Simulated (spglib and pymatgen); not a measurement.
```yaml
crystal:
  lattice:
    - [7.49617, 0.00000, 0.00000]
    - [0.00000, 7.10775, 0.00000]
    - [-0.51181, 0.00000, 13.70424]
  atoms:
    - { symbol: Al, position: [0.22400, 0.93300, 0.42090] }
    - { symbol: Al, position: [0.22400, 0.06700, 0.92090] }
    - { symbol: Al, position: [0.63830, 0.57660, 0.22350] }
    - { symbol: Al, position: [0.63830, 0.42340, 0.72350] }
    - { symbol: Cd, position: [0.07620, 0.75590, 0.18670] }
    - { symbol: Cd, position: [0.07620, 0.24410, 0.68670] }
    - { symbol: Br, position: [0.61120, 0.41970, 0.36440] }
    - { symbol: Br, position: [0.61120, 0.58030, 0.86440] }
    - { symbol: Br, position: [0.73330, 0.88780, 0.24220] }
    - { symbol: Br, position: [0.73330, 0.11220, 0.74220] }
    - { symbol: Br, position: [0.48590, 0.93600, 0.50560] }
    - { symbol: Br, position: [0.48590, 0.06400, 0.00560] }
    - { symbol: Br, position: [0.99680, 0.91250, 0.00190] }
    - { symbol: Br, position: [0.99680, 0.08750, 0.50190] }
    - { symbol: Br, position: [0.12320, 0.62910, 0.38270] }
    - { symbol: Br, position: [0.12320, 0.37090, 0.88270] }
    - { symbol: Br, position: [0.37680, 0.56720, 0.12350] }
    - { symbol: Br, position: [0.37680, 0.43280, 0.62350] }
    - { symbol: Br, position: [0.86490, 0.44520, 0.13080] }
    - { symbol: Br, position: [0.86490, 0.55480, 0.63080] }
    - { symbol: Br, position: [0.23670, 0.92690, 0.76560] }
    - { symbol: Br, position: [0.23670, 0.07310, 0.26560] }
```

**Question.** Compute the reciprocal basis b1, b2, b3 (a_i·b_j = 2π δ_ij).

**Answer.** rows in 1/Å:
```
0.8382  0.0000  0.0313
0.0000  0.8840  0.0000
0.0000  0.0000  0.4585
```

Zone volume 0.3397 Å⁻³.

**Question.** Reduce the Γ-centred 5×5×3 Monkhorst–Pack mesh by symmetry and time reversal: how many points are left?

**Answer.** 24 of 75.

Structure: Materials Project mp-1214910, relaxed with DFT. Worked out with spglib and pymatgen to 0.01 Å.
